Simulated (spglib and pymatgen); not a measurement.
# HfCr₂ in Fd-3m

Space group Fd-3m, origin choice 1 (No. 227); a = 7.049 Å, b = 7.049 Å, c = 7.049 Å, α = 90.00°, β = 90.00°, γ = 90.00°

| atom | site | symmetry | x | y | z |
|---|---|---|---|---|---|
| Hf | 8b | -43m | 0.5000 | 0.5000 | 0.5000 |
| Cr | 16c | .-3m | 0.1250 | 0.1250 | 0.1250 |

Question: What layers does a cut along (111) meet, and what is the surface unit cell?

Answer: Surface mesh 4.985 Å × 4.985 Å, angle 120.0°, area 21.52 Å². The stacking repeats (up to a lateral shift) every 4.070 Å. Layers (atoms within 0.1 Å grouped), per mesh:

```json
[
 {"layer": "1", "height (Å)": "0.00", "atoms": "Cr3", "gap to next (Å)": "1.53"},
 {"layer": "2", "height (Å)": "1.53", "atoms": "Hf", "gap to next (Å)": "0.51"},
 {"layer": "3", "height (Å)": "2.03", "atoms": "Cr", "gap to next (Å)": "0.51"},
 {"layer": "4", "height (Å)": "2.54", "atoms": "Hf", "gap to next (Å)": "1.53"}
]
```

The structure is the DFT-relaxed one (GGA, GGA+U or r2SCAN) of Materials Project entry mp-819. By spglib and pymatgen, symprec 0.01 Å.
